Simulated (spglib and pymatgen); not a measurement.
**Cs$_{2}$ScTlCl$_{6}$: one structure**

```
CELL_PARAMETERS angstrom
      0.00000     5.60290     5.60290
      5.60290     0.00000     5.60290
      5.60290     5.60290     0.00000
ATOMIC_POSITIONS crystal
  Cs 0.75000 0.75000 0.75000
  Cs 0.25000 0.25000 0.25000
  Sc 0.00000 0.00000 0.00000
  Tl 0.50000 0.50000 0.50000
  Cl 0.77638 0.22362 0.22362
  Cl 0.22362 0.77638 0.77638
  Cl 0.22362 0.77638 0.22362
  Cl 0.77638 0.22362 0.77638
  Cl 0.22362 0.22362 0.77638
  Cl 0.77638 0.77638 0.22362
```

Convert this structure to an XYZ file.


```xyz
10
Lattice="0.0000 5.6029 5.6029 5.6029 0.0000 5.6029 5.6029 5.6029 0.0000" Properties=species:S:1:pos:R:3 pbc="T T T"
Cs     8.4044     8.4044     8.4044
Cs     2.8015     2.8015     2.8015
Sc     0.0000     0.0000     0.0000
Tl     5.6029     5.6029     5.6029
Cl     2.5058     5.6029     5.6029
Cl     8.7000     5.6029     5.6029
Cl     5.6029     2.5058     5.6029
Cl     5.6029     8.7000     5.6029
Cl     5.6029     5.6029     2.5058
Cl     5.6029     5.6029     8.7000
```

Coordinates from mp-1112000 of the Materials Project (computed, not measured). By spglib and pymatgen, symprec 0.01 Å.
